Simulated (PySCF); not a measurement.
AlCl2, SMILES [Cl][Al+][Cl], charge +1. Coordinates come from a ωB97X-D3(BJ)/def2-TZVP optimisation. The spin state was assumed, not searched. The isomer is the one that the SMILES or the coordinates give; other isomers of the formula were not compared.

Method: PySCF with ωB97X-D3(BJ)/def2-TZVP.

Harmonic wavenumbers (cm⁻¹): 139, 139, 437, 821. Rotational constants (GHz): 1.795 (linear); symmetry number 2.

Task: Work out the zero-point energy and the ideal-gas rigid-rotor harmonic-oscillator thermochemistry at 298.15 K and 1 atm.

Result: ZPE = ½ Σ hcν = ½ × 1537 cm⁻¹ = 9.19 kJ/mol. H − E(el) = 22.26 kJ/mol. Entropy in J/(mol K): translation 165.91, rotation 70.31, vibration 27.85, total 264.07. G − E(el) = -56.47 kJ/mol. Cp = 53.51 J/(mol K). Modes under 150 cm⁻¹ make the vibrational entropy uncertain.
